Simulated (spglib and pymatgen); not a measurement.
**HoAl$_{3}$ structure problem**

An unreduced description of a crystal follows.

```cif
data_Al6Ho2
_chemical_formula_sum 'Al6 Ho2'
_space_group_name_H-M_alt 'P 1'
_space_group_IT_number 1
_cell_length_a 4.58841
_cell_length_b 6.20382
_cell_length_c 6.20382
_cell_angle_alpha 60.000
_cell_angle_beta 90.000
_cell_angle_gamma 90.000
loop_
_space_group_symop_operation_xyz
  'x, y, z'
loop_
_atom_site_label
_atom_site_type_symbol
_atom_site_fract_x
_atom_site_fract_y
_atom_site_fract_z
_atom_site_occupancy
Al1 Al 0.85070 0.20434 0.70409 1
Al2 Al 0.85070 0.76330 0.70409 1
Al3 Al 0.35070 0.05733 0.55708 1
Al4 Al 0.35070 0.05733 0.99812 1
Al5 Al 0.85070 0.76330 0.14514 1
Al6 Al 0.35070 0.61628 0.99812 1
Ho1 Ho 0.35070 0.57698 0.51778 1
Ho2 Ho 0.85070 0.24365 0.18444 1
```

**Question.** Determine the space group and list the independent atoms.

**Answer.** Hexagonal, point group 6/mmm, Pearson symbol hP8; the primitive cell holds 8 atoms. Sites, in one of the equivalent choices of origin:

Space group P6₃/mmc (No. 194); a = b = 6.2038 Å, c = 4.5884 Å, α = β = 90.00°, γ = 120.00°

```
atom  site  symmetry       x       y       z
----  ----  --------  ------  ------  ------
Ho      2d      -6m2  0.6667  0.3333  0.2500
Al      6h       mm2  0.1470  0.2940  0.2500
```

The structure is the DFT-relaxed one (GGA, GGA+U or r2SCAN) of Materials Project entry mp-1184638. By spglib and pymatgen, symprec 0.01 Å.
